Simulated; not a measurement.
## Sensitivity of a calculation on the (001) slab of CdS (cut from a parent of space group no. 186; 8 atoms in the cell) to its settings

```
CELL_PARAMETERS angstrom
      4.23225     0.00000     0.00000
     -2.11612     3.66524     0.00000
      0.00000     0.00000    24.70930
ATOMIC_POSITIONS crystal
  Cd 0.00000 0.00000 0.61999
  Cd 0.00000 0.00000 0.34582
  Cd 0.66667 0.33333 0.48300
  Cd 0.33333 0.66667 0.75718
  S  0.00000 0.00000 0.51699
  S  0.00000 0.00000 0.24282
  S  0.66667 0.33333 0.38053
  S  0.33333 0.66667 0.65470
```

Base run A: PBE, PAW files, self-consistent single point.

Its settings: basis.ecutwfc = 420 eV; kpoints.mp_grid.grid = 7 7 1; hamiltonian.xc = pbe; hamiltonian.pseudopotentials = {kind: paw} (the program's default PAW files); scf.occupations.method = cold; scf.occupations.width = 0.2 eV; efield.axis = 3; efield.dipole_correction = true.

The starting cell was generated: these elements placed on a structure prototype, without a prior relaxation; it need not be a known phase or ordering of this composition. The slab is cut from that crystal, and its faces are unrelaxed. Its lattice was rescaled in the plane by a random factor within 2.5 % of one. Spin polarisation is off, though cut faces can carry moments; the slab shows no gap.

ΔF is the free energy per atom less that of run A. A dash stands where there is no value to compare (another energy zero or no entropy term, no result, no spin, no clean gap, or a mesh too coarse for one). 

Run A gave: largest force (eV/Å) 0.576; k-points 8.

Runs:
- B: efield.axis: 3 → default; efield.dipole_correction: true → default
- C: kpoints.mp_grid.grid: 7 7 1 → 6 6 1
- D: hamiltonian.pseudopotentials: {kind: paw} (the program's default PAW files) → {kind: paw_fr}; magnetization.noncollinear: default → true; magnetization.spin_orbit: default → false
- E: kpoints.mp_grid.grid: 7 7 1 → 6 6 1; scf.occupations.width: 0.2 eV → 0.03 eV
- F: scf.mixing.algorithm: default (the program chose MSR1) → broyden; scf.mixing.beta: default → 0.2
- G: scf.mixing.preconditioner: default (the program chose LDOS) → kerker; scf.mixing.q_tf: default → 0.5
- H: scf.mixing.algorithm: default (the program chose MSR1) → broyden

Problem. What does run B change against A?

Solution. The free energy drops by 3.6 meV/atom and the largest force goes from 0.576 to 0.565 eV/Å.

Problem. What does run C change against A?

Solution. The free energy goes up by 2.7 meV/atom and the largest force goes from 0.576 to 0.589 eV/Å.

Problem. What does run E change against A?

Solution. The free energy goes up by 5.7 meV/atom and the largest force goes from 0.576 to 0.591 eV/Å.

```
run  ΔF (meV/atom)  largest force (eV/Å)  k-points
---  -------------  --------------------  --------
A             0.00                 0.576         8
B             -3.6                 0.565         8
C              2.7                 0.589         7
D                –                 0.576         8
E              5.7                 0.591         7
F             0.00                 0.576         8
G             0.00                 0.576         8
H             0.00                 0.576         8
```

Keys are those of the program.
